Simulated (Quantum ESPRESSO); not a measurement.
# Electric field gradients in Tl2SiF6

```xyz
9
Lattice="0.0000 4.1957 4.1957 4.1957 0.0000 4.1957 4.1957 4.1957 0.0000" Properties=species:S:1:pos:R:3 pbc="T T T"
Tl     2.0978     2.0978     2.0978
Tl     6.2935     6.2935     6.2935
Si     0.0000     0.0000     0.0000
F      4.1957     4.1957     6.6883
F      4.1957     4.1957     1.7031
F      6.6883     4.1957     4.1957
F      1.7031     4.1957     4.1957
F      4.1957     6.6883     4.1957
F      4.1957     1.7031     4.1957
```
Geometry: a computed entry of the Materials Project; it was not checked against measured cells. It is Tl2SiF6 in Fm-3m; whether this form has been observed was not checked. Stability against distortions was not tested. Forces on the atoms reach 0.25 eV/Å at this level.

Principal values are ordered |Vxx| ≤ |Vyy| ≤ |Vzz|, η = (Vxx − Vyy)/Vzz, and C_Q = eQVzz/h is given by its size. Cores are frozen. Against all-electron runs on small test molecules, this scheme's |Vzz| missed by −6 to +4 % (−29 % in KF) on F.

Q: What do the calculations give at each independent site (field gradients by the PAW reconstruction of the field gradient on a scalar-relativistic PBE ground state (a modified build of Quantum ESPRESSO, JTH datasets), 22.5 Ha, k-mesh 5×5×5 through Γ)?

A: 
| site | site symmetry | Vzz (a.u.) | η_Q | ∣C_Q∣ (MHz) |
|---|---|---|---|---|
| Tl (atoms 1, 2) | -43m | 0 | – | – |
| Si (atom 3) | m-3m | 0 | – | – |
| F (atoms 4, 5, 6, 7, 8, 9) | 4mm | 1.102 | 0.00 | – |
